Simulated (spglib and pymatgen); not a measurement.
```cif
data_Cr3P3Ti3
_chemical_formula_sum 'Ti3 Cr3 P3'
_space_group_name_H-M_alt 'P-62m'
_space_group_IT_number 189
_space_group_name_Hall 'P -6 -2'
_cell_length_a 6.37722
_cell_length_b 6.37722
_cell_length_c 3.23162
_cell_angle_alpha 90.000
_cell_angle_beta 90.000
_cell_angle_gamma 120.000
loop_
_atom_site_label
_atom_site_type_symbol
_atom_site_symmetry_multiplicity
_atom_site_Wyckoff_symbol
_atom_site_fract_x
_atom_site_fract_y
_atom_site_fract_z
_atom_site_occupancy
Ti1 Ti 3 g 0.40438 0.40438 0.50000 1
Cr1 Cr 3 f 0.00000 0.25403 0.00000 1
P1 P 2 c 0.33333 0.66667 0.00000 1
P2 P 1 b 0.00000 0.00000 0.50000 1
```

Q: Compute the powder pattern for Ag Kα radiation (λ = 0.560885 Å).

A: Simulated powder pattern, Ag Kα, λ = 0.560885 Å (kinematic, ideal powder, no thermal factors, no anomalous dispersion; the 30 strongest lines at most, above 1 %, up to 2θ = 30°):

| 2θ (°) | d (Å) | I/Imax (%) | hkl |
|---|---|---|---|
| 5.82 | 5.523 | 4.2 | (1 0 -1 0) |
| 9.96 | 3.232 | 2.5 | (0001) |
| 10.09 | 3.189 | 2.1 | (1 1 -2 0) |
| 11.54 | 2.789 | 1.7 | (1 0 -1 1) |
| 11.66 | 2.761 | 1.5 | (2 0 -2 0) |
| 14.19 | 2.270 | 100 | (1 1 -2 1) |
| 15.35 | 2.099 | 68 | (2 0 -2 1) |
| 15.44 | 2.087 | 56 | (2 1 -3 0) |
| 17.52 | 1.841 | 30 | (3 0 -3 0) |
| 18.41 | 1.753 | 24 | (2 1 -3 1) |
| 19.99 | 1.616 | 20 | (0002) |
| 20.26 | 1.594 | 1.3 | (2 2 -4 0) |
| 21.10 | 1.532 | 8.0 | (3 1 -4 0) |
| 22.62 | 1.430 | 2.6 | (2 2 -4 1) |
| 23.38 | 1.384 | 12 | (3 1 -4 1) |
| 23.44 | 1.381 | 4.3 | (4 0 -4 0) |
| 25.36 | 1.278 | 22 | (2 1 -3 2) |
| 25.52 | 1.270 | 4.6 | (4 0 -4 1) |
| 25.58 | 1.267 | 3.8 | (3 2 -5 0) |
| 26.70 | 1.214 | 15 | (3 0 -3 2) |
| 26.91 | 1.205 | 3.9 | (4 1 -5 0) |
| 27.51 | 1.180 | 27 | (3 2 -5 1) |
| 28.76 | 1.129 | 4.9 | (4 1 -5 1) |
| 29.22 | 1.112 | 5.0 | (3 1 -4 2) |
| 29.42 | 1.105 | 3.3 | (5 0 -5 0) |

Structure: Materials Project mp-11580, relaxed with DFT. Analysis: spglib and pymatgen, 0.01 Å.
